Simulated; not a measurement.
System: MoSeO (2H monolayer (Janus)).

The cell holds 3 atoms: 1 Mo, 1 O and 1 Se. Cell: a = 3.009 Å, b = 3.009 Å, c = 28.900 Å, α = 90.0°, β = 90.0°, γ = 120.0°. Vacuum lies along c.

```xyz
3
Lattice="3.0092 0.0000 0.0000 -1.5046 2.6061 0.0000 0.0000 0.0000 28.9000" Properties=species:S:1:pos:R:3
Mo    0.0000    1.7374   14.7825
O     1.5046    0.8687   15.8734
Se    1.5046    0.8687   13.0266
```

The structure was relaxed with LDA. The runs that relaxed it are not among those shown.

Gaps computed with an electronic-structure code without a self-energy: LDA 0.88 eV, LDA+SOC 0.86 eV and r2SCAN 1.00 eV.

Question: Estimate the G0W0@LDA gap with 6×6×1 mesh, 439 empty bands, screening to 90 eV, PAW set soft_1 files.

About 1.65 eV: on its mesh the run moves the gap from 0.88 eV by +0.77 eV. Among the scalar-relativistic levels given, r2SCAN is nearest (−0.65 eV). Bands and cutoff are finite, so the gap is not at the basis limit. The miss can reach some tenths of an eV and take either sign; the mesh is an error of its own. The mesh in the plane is coarse for a sheet; gap and any exciton binding can still move on denser ones. The many-body steps are scalar-relativistic: spin-orbit coupling is not in them.

Measured cost of this study's runs, whether or not they are used above (MoSeO, 3 atoms), all on 4 threads of Arm Neoverse V1, shared host:

| run | level | k-mesh | cutoff | empty bands | screening cutoff | frequencies | wall time |
| --- | --- | --- | --- | --- | --- | --- | --- |
| SCF and bands | LDA | 9×9×1 | 420 eV | – | – | – | 5.1 s |
| G0W0 | LDA | 6×6×1 | 420 eV | 439 | 90 eV | contour deformation | 4.1 min |
| SCF and bands | LDA, spin-orbit | 9×9×1 | 420 eV | – | – | – | 31 s |
| SCF and bands | r2SCAN | 9×9×1 | 500 eV | – | – | – | 7.9 s |

[Paths, hosts, dates, memory and timing lines, banners, echoed tables and standing remarks are left out of the program output.]

[Logs are printed without paths, hosts, clocks, repeated set-up lines and the standing remarks that a program may print on its own settings, such as how far it seeks lower states.]

[Runs of the session that timed out or met a known fault of the program may be left out.]

[Cells called generated may have been cut or substituted from an entry of the Crystallography Open Database or the Materials Project.]

[Hosts, paths, dates, database ids (printed as entryN), source tags and the programs' standing remarks are cut or masked in the printed files.]
